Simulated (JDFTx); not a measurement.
An input for a modified build of JDFTx (ZrZn(100), linear PCM (GLSSA13), water, 1 M NaF; bohr, hartree) and the course of its log:

```
lattice \
  6.2801268300 0.0000000000 0.0000000000 \
  0.0000000000 6.2801268300 0.0000000000 \
  0.0000000000 0.0000000000 42.7078104165
coords-type Lattice
ion Zn 0.0000000000 0.0000000000 -0.0735243360 0
ion Zn 0.0000000000 0.0000000000 0.0735243360 0
ion Zr 0.5000000000 0.5000000000 -0.1453162411 0
ion Zr 0.5000000000 0.5000000000 0.0000000000 0
ion Zr 0.5000000000 0.5000000000 0.1453162411 0
ion-species pseudo/zn_pbe_v1.upf
ion-species pseudo/zr_pbe_v1.upf
elec-cutoff 20 100
elec-ex-corr gga-PBE
coulomb-interaction Slab 001
coulomb-truncation-embed 0 0 0
kpoint-folding 6 6 1
elec-smearing Fermi 0.01
elec-n-bands 51
electronic-scf nIterations 100 energyDiffThreshold 1e-08
fluid LinearPCM
pcm-variant GLSSA13
fluid-solvent H2O
fluid-cation Na+ 1
fluid-anion F- 1
fluid-minimize nIterations 400 knormThreshold 1e-12
wavefunction read vac.wfns
elec-initial-eigenvals vac.eigenvals
dump-name f0.$VAR
dump End State Ecomponents EigStats BandEigs Forces ElecDensity IonicPositions Fillings Kpoints Dtot FluidDebug BoundCharge FluidDensity
```

```
[one cycle in 5 is shown, and the last three; fluid-solver lines are left out]
	FillingsUpdate:  mu: -0.126943682  nElectrons: 76.000000
SCF: Cycle:  0   F: -603.143170437355252   dF: -9.111e-05   |Residual|: 4.209e-03   |deigs|: 1.681e-04
	FillingsUpdate:  mu: -0.112762024  nElectrons: 76.000000
SCF: Cycle:  5   F: -603.143768537506503   dF: -4.178e-05   |Residual|: 6.951e-04   |deigs|: 2.740e-03
	FillingsUpdate:  mu: -0.100996479  nElectrons: 76.000000
SCF: Cycle: 10   F: -603.143923853601564   dF: -2.284e-05   |Residual|: 9.612e-04   |deigs|: 2.081e-03
	FillingsUpdate:  mu: -0.101691921  nElectrons: 76.000000
SCF: Cycle: 15   F: -603.143931942813765   dF: -1.784e-05   |Residual|: 5.244e-04   |deigs|: 8.232e-04
	FillingsUpdate:  mu: -0.102638809  nElectrons: 76.000000
SCF: Cycle: 20   F: -603.143916567739211   dF: -7.318e-06   |Residual|: 6.041e-04   |deigs|: 4.608e-04
	FillingsUpdate:  mu: -0.100347485  nElectrons: 76.000000
SCF: Cycle: 25   F: -603.143952839467374   dF: -1.185e-04   |Residual|: 7.560e-04   |deigs|: 7.063e-03
	FillingsUpdate:  mu: -0.098285479  nElectrons: 76.000000
SCF: Cycle: 30   F: -603.144000396879960   dF: +1.519e-05   |Residual|: 7.010e-04   |deigs|: 9.846e-04
	FillingsUpdate:  mu: -0.093794502  nElectrons: 76.000000
SCF: Cycle: 35   F: -603.144107545647103   dF: -3.152e-06   |Residual|: 7.353e-04   |deigs|: 7.590e-04
	FillingsUpdate:  mu: -0.100076900  nElectrons: 76.000000
SCF: Cycle: 40   F: -603.143966976520346   dF: +3.214e-05   |Residual|: 4.517e-04   |deigs|: 1.489e-03
	FillingsUpdate:  mu: -0.099974047  nElectrons: 76.000000
SCF: Cycle: 45   F: -603.143964630947266   dF: -2.809e-06   |Residual|: 5.454e-04   |deigs|: 3.564e-04
	FillingsUpdate:  mu: -0.092494380  nElectrons: 76.000000
SCF: Cycle: 50   F: -603.144137716493788   dF: -1.125e-04   |Residual|: 8.325e-04   |deigs|: 4.560e-03
	FillingsUpdate:  mu: -0.097573681  nElectrons: 76.000000
SCF: Cycle: 55   F: -603.144024793901849   dF: -7.780e-06   |Residual|: 3.792e-04   |deigs|: 2.947e-04
	FillingsUpdate:  mu: -0.097271031  nElectrons: 76.000000
SCF: Cycle: 60   F: -603.144027223372859   dF: +8.100e-06   |Residual|: 4.876e-04   |deigs|: 2.541e-04
	FillingsUpdate:  mu: -0.095324408  nElectrons: 76.000000
SCF: Cycle: 65   F: -603.144081061384213   dF: -5.152e-05   |Residual|: 5.572e-04   |deigs|: 1.718e-03
	FillingsUpdate:  mu: -0.087727940  nElectrons: 76.000000
SCF: Cycle: 70   F: -603.144310855974027   dF: -2.172e-05   |Residual|: 1.398e-03   |deigs|: 7.186e-04
	FillingsUpdate:  mu: -0.088081210  nElectrons: 76.000000
SCF: Cycle: 75   F: -603.144282140562950   dF: -2.893e-04   |Residual|: 1.501e-03   |deigs|: 8.734e-03
	FillingsUpdate:  mu: -0.072576187  nElectrons: 76.000000
SCF: Cycle: 80   F: -603.142689140974426   dF: -1.082e-03   |Residual|: 6.242e-03   |deigs|: 2.713e-03
	FillingsUpdate:  mu: -0.088568859  nElectrons: 76.000000
SCF: Cycle: 85   F: -603.144329799027901   dF: +1.726e-05   |Residual|: 1.116e-03   |deigs|: 1.201e-03
	FillingsUpdate:  mu: -0.084084681  nElectrons: 76.000000
SCF: Cycle: 90   F: -603.144409025802247   dF: -1.995e-05   |Residual|: 5.848e-04   |deigs|: 1.634e-03
	FillingsUpdate:  mu: -0.082340133  nElectrons: 76.000000
SCF: Cycle: 95   F: -603.144440456644361   dF: -1.145e-06   |Residual|: 3.744e-04   |deigs|: 9.597e-05
	FillingsUpdate:  mu: -0.084212449  nElectrons: 76.000000
SCF: Cycle: 97   F: -603.144417763957449   dF: +4.961e-06   |Residual|: 2.994e-04   |deigs|: 4.616e-04
	FillingsUpdate:  mu: -0.084269318  nElectrons: 76.000000
SCF: Cycle: 98   F: -603.144417403968532   dF: +3.600e-07   |Residual|: 2.725e-04   |deigs|: 8.513e-05
	FillingsUpdate:  mu: -0.084067776  nElectrons: 76.000000
SCF: Cycle: 99   F: -603.144420297286501   dF: -2.893e-06   |Residual|: 2.465e-04   |deigs|: 1.975e-04
SCF: None of the convergence criteria satisfied after 100 iterations.
IonicMinimize: Iter:   0  F: -603.144420297286501  |grad|_K:  0.000e+00
IonicMinimize: Converged (|grad|_K<1.000000e-04).
```

This run gave no converged result. The electronic loop ended without meeting its threshold, so the last energy, levels and forces aren't results.
